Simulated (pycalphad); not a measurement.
**Mg-Al-Mn at 925 K**

All values are pycalphad results on the COST 507 light-alloy database (1999) (1 atm), not direct measurements. These are 1990s assessments: newer ones move some temperatures and phases. Phase fractions are per mole of atoms.

Which three-phase equilibria does the isothermal section hold for x(Al) up to 0.12 and x(Mn) up to 0.12?


```tsv
three-phase field	corner 1 (Al, Mn in wt.%)	corner 2 (Al, Mn in wt.%)	corner 3 (Al, Mn in wt.%)
AL8MN5_D810 + β-Mn + liquid	32.4, 67.6	26.0, 74.0	5.8, 0.40
α-Mn + β-Mn + liquid	0.74, 99.26	1.3, 98.7	<0.01, 2.0
```
Found on a grid of 20 by 20 compositions; narrower fields can be missed.

Database names, with the compositions (at.%) that they take in these runs: AL8MN5_D810: Al 49-53 Mn 47-51.
